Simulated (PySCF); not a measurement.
Gas-phase reaction: 2 AlH₃.NH₃ → Al₂H₆ + 2 H₂ + N₂H₂

Energies from PySCF, thermal terms from the rigid-rotor harmonic-oscillator model, ideal gas at 1 bar. † marks an energy on the PBE0/def2-TZVP geometry and frequencies; other levels use their own. MP2 freezes the core. 6-31G* has spherical d functions here. All species are closed-shell singlets. Adducts (AlH₃.NH₃) have no counterpoise correction, and HF, PBE, BLYP, B3LYP and PBE0 lack dispersion. AlH₃.NH₃, Al₂H₆: computed as isolated molecules; such fragments, hydroxides, amides, oligomers or adducts are transient or little studied in the gas. MP2 isn't extrapolated to the basis-set limit; its ΔH°(298 K) is 403.0 kJ in def2-SVP and 391.2 kJ in def2-TZVPP. The harmonic model lacks anharmonicity and excited electronic states, which grow with temperature; levels with a mode under 35 cm⁻¹ are left out.

```tsv
level	ΔE electronic, kJ	ΔH°(298 K), kJ	ΔS°(298 K), J/K	ΔG°(2500 K), kJ
BLYP/def2-TZVP†	377	322	214	-222
HF/6-31G*	452	393	212	-151
MP2/def2-SVP†	458	403	214	-141
MP2/def2-TZVPP†	446	391	214	-153
PBE/def2-SVP	433	380	215	-165
PBE0/def2-QZVP†	444	389	214	-155
PBE0/def2-TZVP	438	383	214	-161
```
ΔH° is lowest at BLYP/def2-TZVP† and highest at MP2/def2-SVP†. No reference value is set beside these.
